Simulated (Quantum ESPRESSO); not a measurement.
KRb₂BiF₆, space group Fm-3m (No. 225):

```
CELL_PARAMETERS angstrom
      0.00000     4.81468     4.81468
      4.81468     0.00000     4.81468
      4.81468     4.81468     0.00000
ATOMIC_POSITIONS crystal
  K  0.50000 0.50000 0.50000
  Rb 0.75000 0.75000 0.75000
  Rb 0.25000 0.25000 0.25000
  Bi 0.00000 0.00000 0.00000
  F  0.23568 0.76432 0.76432
  F  0.76432 0.23568 0.23568
  F  0.76432 0.23568 0.76432
  F  0.23568 0.76432 0.23568
  F  0.76432 0.76432 0.23568
  F  0.23568 0.23568 0.76432
```
Geometry: a computed entry of the Materials Project; it was not checked against measured cells. It is KRb2BiF6 in Fm-3m; whether this form has been observed was not checked. Stability against distortions was not tested.

```
site  Wyckoff letter  site symmetry
----  --------------  -------------
K                  b           m-3m
Rb                 c           -43m
Bi                 a           m-3m
F                  e            4mm
```

Cores are frozen. Against all-electron runs on small test molecules, this scheme's |Vzz| missed by −6 to +4 % (−29 % in KF) on F.

Question: Where does symmetry force the field gradient to vanish or to be axial, and what does PBE PAW (JTH datasets; density from pw.x of a modified build of Quantum ESPRESSO, gradients reconstructed from it by a script) give?

Answer: 
```csv
site,by symmetry,Vzz (a.u.),η_Q
K,vanishes (cubic site),0,–
Rb,vanishes (cubic site),0,–
Bi,vanishes (cubic site),0,–
F,"axial, η = 0 (an axis of order 3 or more)",0.381,0.00
```
